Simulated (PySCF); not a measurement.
disilene (H4Si2), singlet, geometry from GFN2-xTB, atoms displaced at random by about 0.03 Å a coordinate. Base run: TPSS/6-31G, gradient in PySCF.

Input for PySCF:
```python
from pyscf import gto, scf, dft

mol = gto.M(
    atom='''
Si   -1.062919    0.031758    0.299207
Si    1.075493    0.036447   -0.308354
H    -2.003177    1.078673   -0.196713
H    -1.850562   -1.226827    0.096979
H     1.936931   -1.099262    0.177162
H     1.855747    1.255631   -0.072553
''',
    basis='6-31g',
    charge=0,
    spin=0,
    verbose=4,
)

mf = dft.RKS(mol)
mf.xc = 'tpss'
mf.kernel()
g = mf.nuc_grad_method()
grad = g.kernel()
```

The coordinate followed is y of atom 2.

Variants of this job, named by their change:

```tsv
change	dE/dx (Eh/bohr)	net force (Eh/bohr)
base	0.010233	0.000002
finite difference step (bohr) = 1e-3; conv_tol = 1e-11	0.010232	-
grids.level = 0; grid_response = on	0.009504	0.000000
grids.level = 5; grid_response = off	0.010236	0.000000
density fitting = on; auxbasis_response = off	0.010214	0.000013
grids.level = 1; grid_response = off	0.010222	0.000009
grids.level = 1; grid_response = on	0.010269	0.000000
conv_tol = 1e-6	0.010240	0.000002
finite difference step (bohr) = 0.05; conv_tol = 1e-11	0.010275	-
grid_response = on	0.010232	0.000000
finite difference step (bohr) = 0.2; conv_tol = 1e-11	0.010915	-
finite difference step (bohr) = 1e-4; conv_tol = 1e-11	0.010232	-
```

The net force is zero for an exact gradient.
